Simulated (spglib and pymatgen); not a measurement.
Space group P6₃/mmc (No. 194); a = b = 4.9884 Å, c = 8.1377 Å, α = β = 90.00°, γ = 120.00°

```
atom  site  symmetry       x       y       z
----  ----  --------  ------  ------  ------
Sc      4f       3m.  0.3333  0.6667  0.0633
Fe      2a      -3m.  0.0000  0.0000  0.0000
Fe      6h       mm2  0.3338  0.1669  0.2500
```

The cell is strained by +2 % along [001]; perpendicular directions and fractional coordinates are kept.

**Question.** What space group results, and how do the sites split?

**Answer.** Hexagonal, point group 6/mmm (order 24, from 24), Pearson symbol hP12. Geometry alone; nothing is said of energy. Sites in one of the equivalent settings:

Space group P6₃/mmc (No. 194); a = b = 4.9884 Å, c = 8.3004 Å, α = β = 90.00°, γ = 120.00°

```csv
atom,site,symmetry,x,y,z
Sc,4f,3m.,0.3333,0.6667,0.0633
Fe,2a,-3m.,0.0000,0.0000,0.0000
Fe,6h,mm2,0.3338,0.1669,0.2500
```

Structure: Materials Project mp-1095443, relaxed with DFT. (spglib and pymatgen; tolerance 0.01 Å.)
